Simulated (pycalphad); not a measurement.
All values are pycalphad results on the COST 507 light-alloy database (1999) (1 atm), not direct measurements. These are 1990s assessments: newer ones move some temperatures and phases. Not assessed as a whole: an extrapolation from subsystems, which can miss ternary compounds.

Mg-13.53Zn-0.9101Al-0.5239Cu (wt.%): equilibrium cooling sequence

```tsv
T (°C)	phases above	phases below
597.3	liquid	hcp + liquid
381.7	hcp + liquid	hcp + LAVES_C36 + liquid
361.2	hcp + LAVES_C36 + liquid	hcp + LAVES_C36 + liquid + MGZN
360.8	hcp + LAVES_C36 + liquid + MGZN	hcp + liquid + MGZN
352.7	hcp + liquid + MGZN	hcp + MGZN
152.1	hcp + MGZN	hcp + MGZN + QPHASE
```

Changes were sought between steps of 25 K, so a narrower field can be missed.

Database names, with the compositions (at.%) that they take in these runs: LAVES_C36: Zn 49 Mg 34 Cu 15 Al 3; MGZN: Mg 48 Zn 47 Al 1-3 Cu 1-3; QPHASE: Al 44 Mg 38 Cu 19.
